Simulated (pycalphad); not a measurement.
Computed with pycalphad from the COST 507 light-alloy database (1999), at 1 atm. The database dates from 1999; later assessments differ in places, in temperatures and in the compounds included. Diffusion is slow at the low end, where real alloys seldom reach equilibrium.

Molar enthalpy of Mg-4.96Li-0.38Al (at.%) in equilibrium (SER reference):

| T (K) | H (kJ/mol) | phases |
|---|---|---|
| 1050 | 29.87 | liquid |
| 1010 | 28.51 | liquid |
| 970 | 27.15 | liquid |
| 950 | 26.46 | liquid |
| 930 | 25.78 | liquid |
| 890 | 16.39 | hcp |
| 870 | 15.76 | hcp |
| 850 | 15.14 | hcp |
| 810 | 13.91 | hcp |
| 770 | 12.69 | hcp |
| 730 | 11.50 | hcp |
| 690 | 10.33 | hcp |
| 650 | 9.17 | hcp |
| 610 | 8.03 | hcp |
| 570 | 6.90 | hcp |
| 530 | 5.79 | hcp |
| 490 | 4.69 | hcp |
| 450 | 3.53 | hcp + ALLI |
| 410 | 2.42 | hcp + ALLI |
| 370 | 1.35 | hcp + ALLI |

Cooling from 930 K to 890 K, across the freezing range, releases 9.4 kJ/mol, or 400 J/g. The slope is 34 J/(mol K) in the liquid and 31 J/(mol K) just below the solidus, where it includes any heat of precipitation. Liquidus 910 K, solidus 902 K. Changes were sought between steps of 20 K, so a narrower field can be missed.

Database names, with the compositions (at.%) that they take in these runs: ALLI: Li 50 Al 48 Mg 2.
